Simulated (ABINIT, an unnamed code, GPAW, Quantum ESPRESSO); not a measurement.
**Code comparison for LaCO (P1, 6 atoms in the cell)**

Self-consistent single point.

```
CELL_PARAMETERS angstrom
      3.54557    -2.00557     0.00000
      3.54557     2.00557     0.00000
     -0.68026     0.00000     7.33580
ATOMIC_POSITIONS crystal
  La 0.29923 0.31601 0.28671
  La 0.69129 0.68242 0.70034
  C  0.00875 0.07701 0.93024
  C  0.97652 0.94698 0.07711
  O  0.68846 0.63370 0.37537
  O  0.33576 0.34388 0.63024
```

Shared settings, as the unnamed code writes them: kpoints.mp_grid.grid = 1 1 1; scf.occupations.method = fixed. Potentials and cutoffs stand in the table.

| code | model | pressure (GPa) | largest force (eV/Å) | cutoff |
|---|---|---|---|---|
| ABINIT | LDA (PW92), PAW (JTH v2.0 LDA PAW) | -12.32 | 4.297 | 26 Ha |
| unnamed code | LDA (PW92), PAW files made with PBE | -13.06 | 4.309 | default |
| Quantum ESPRESSO | LDA (PZ), GBRV 1.5 ultrasoft (LDA) pseudopotentials | -12.53 | 4.250 | 40 Ry |
| GPAW | LDA (Perdew-Wang 92), GPAW PAW datasets LDA (gpaw-data 1.0.1) | – | 4.275 | 950 eV |

Size of the force on each atom (eV/Å): Sizes of forces hide their directions.

```tsv
code	La1	La2	C3	C4	O5	O6
ABINIT	0.980	0.468	4.297	3.793	1.601	0.778
unnamed code	0.927	0.440	4.309	3.805	1.535	0.746
Quantum ESPRESSO	0.950	0.452	4.250	3.750	1.563	0.757
GPAW	0.946	0.450	4.275	3.773	1.563	0.761
```

A dash marks a value that a program does not give, or that is left out as unsure.

The spread over the programs that give each value: pressure within 0.74 GPa; largest force within 0.059 eV/Å.

The unnamed code's pressure is given at a fixed set of plane waves, as the other plane-wave codes print theirs; with its correction for the finite basis it is -12.79 GPa (the shift of 0.26 GPa shows how far the cutoff is from converged). The pressure of GPAW is left out: its cutoff lies under the one at which its stress was checked. The same LDA comes in different parametrisations, which differ slightly.

On the base mesh (6 6 3) the same programs gave: the unnamed code pressure -6.79 GPa, gap on the mesh 2.718 eV; Quantum ESPRESSO pressure -6.22 GPa, gap on the mesh 2.738 eV; ABINIT pressure -6.06 GPa.

The values differ from the base mesh's, so the mesh still matters here: the table compares the programs at equal settings.

The starting cell comes from a database of computed structures (which also holds hypothetical and non-ambient phases and stackings), without a prior relaxation at this level. Its atoms were displaced at random from the sites of space group no. 12.

Left out of this page: CP2K (on another mesh).

Keys are those of the unnamed code.
